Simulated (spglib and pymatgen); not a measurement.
Bi₃(AsO₅)₂ in P-1

Space group P-1 (No. 2); a = 7.053 Å, b = 7.369 Å, c = 9.558 Å, α = 110.37°, β = 106.79°, γ = 91.91°

```csv
atom,site,symmetry,x,y,z
Bi,2i,1,0.2278,0.5900,0.4778
Bi,2i,1,0.2679,0.2425,0.6998
Bi,2i,1,0.7942,0.1660,0.0756
As,2i,1,0.7727,0.0207,0.6969
As,2i,1,0.3069,0.3735,0.0955
O,2i,1,0.1022,0.4700,0.6282
O,2i,1,0.8000,0.1662,0.3138
O,2i,1,0.0441,0.9667,0.1313
O,2i,1,0.3157,0.2081,0.4502
O,2i,1,0.1223,0.8443,0.3851
O,2i,1,0.5892,0.1155,0.7721
O,2i,1,0.4990,0.5163,0.2645
O,2i,1,0.7379,0.5374,0.0541
O,2i,1,0.3899,0.1507,0.0237
O,2i,1,0.1151,0.3716,0.1714
```

Question: Expand the sites to the full conventional cell.

Answer: 30 atoms, in fractional coordinates:

```csv
atom,x,y,z
Bi,0.2278,0.5900,0.4778
Bi,0.7722,0.4100,0.5222
Bi,0.2679,0.2425,0.6998
Bi,0.7321,0.7575,0.3002
Bi,0.2058,0.8340,0.9244
Bi,0.7942,0.1660,0.0756
As,0.2273,0.9793,0.3031
As,0.7727,0.0207,0.6969
As,0.3069,0.3735,0.0955
As,0.6931,0.6265,0.9045
O,0.1022,0.4700,0.6282
O,0.8978,0.5300,0.3718
O,0.2000,0.8338,0.6862
O,0.8000,0.1662,0.3138
O,0.0441,0.9667,0.1313
O,0.9559,0.0333,0.8687
O,0.3157,0.2081,0.4502
O,0.6843,0.7919,0.5498
O,0.1223,0.8443,0.3851
O,0.8777,0.1557,0.6149
O,0.4108,0.8845,0.2279
O,0.5892,0.1155,0.7721
O,0.4990,0.5163,0.2645
O,0.5010,0.4837,0.7355
O,0.2621,0.4626,0.9459
O,0.7379,0.5374,0.0541
O,0.3899,0.1507,0.0237
O,0.6101,0.8493,0.9763
O,0.1151,0.3716,0.1714
O,0.8849,0.6284,0.8286
```

The structure is the DFT-relaxed one (GGA, GGA+U or r2SCAN) of Materials Project entry mp-1192903. Worked out with spglib and pymatgen to 0.01 Å.
